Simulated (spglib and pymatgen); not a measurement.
```cif
data_Pb40Rh32
_chemical_formula_sum 'Rh32 Pb40'
_space_group_name_H-M_alt 'Fmmm'
_space_group_IT_number 69
_space_group_name_Hall '-F 2 2'
_cell_length_a 5.78270
_cell_length_b 9.89857
_cell_length_c 26.76028
_cell_angle_alpha 90.000
_cell_angle_beta 90.000
_cell_angle_gamma 90.000
loop_
_atom_site_label
_atom_site_type_symbol
_atom_site_symmetry_multiplicity
_atom_site_Wyckoff_symbol
_atom_site_fract_x
_atom_site_fract_y
_atom_site_fract_z
_atom_site_occupancy
Rh1 Rh 8 i 0.00000 0.00000 0.08421 1
Rh2 Rh 8 f 0.25000 0.25000 0.25000 1
Rh3 Rh 16 j 0.25000 0.25000 0.08139 1
Pb1 Pb 8 h 0.00000 0.16390 0.00000 1
Pb2 Pb 16 m 0.00000 0.16808 0.16611 1
Pb3 Pb 8 i 0.00000 0.00000 0.41170 1
Pb4 Pb 8 i 0.00000 0.00000 0.28594 1
```

### Question
Which lines does a powder of this crystal give with Cu Kα radiation (λ = 1.54184 Å)?

### Answer
Simulated powder pattern, Cu Kα, λ = 1.54184 Å (kinematic, ideal powder, no thermal factors, no anomalous dispersion; the 30 strongest lines at most, above 1 %, up to 2θ = 90°):

```csv
2θ (°),I/Imax (%),hkl
26.91,18,(026)
29.43,59,(117)
30.93,38,(200)
31.39,64,(131)
32.82,24,(133)
35.13,18,(119)
35.53,39,(135)
35.97,22,(220)
36.30,11,(040)
37.05,24,(206)
38.23,9.5,(0 2 10)
40.45,30,(0 0 12)
41.45,100,(226)
41.74,49,(046)
44.56,11,(0 2 12)
49.12,9.5,(1 3 11)
54.08,11,(317)
54.56,11,(157)
54.92,12,(1 3 13)
55.30,14,(331)
55.72,7.6,(060)
58.03,9.5,(335)
64.45,15,(400)
64.87,7.3,(2 4 12)+(402)
65.10,29,(260)
74.25,11,(2 2 18)
78.92,8.7,(4 0 12)
79.51,17,(2 6 12)
79.78,15,(446)
80.57,7.3,(086)
```

Coordinates from mp-569678 of the Materials Project (computed, not measured). Analysis: spglib and pymatgen, 0.01 Å.
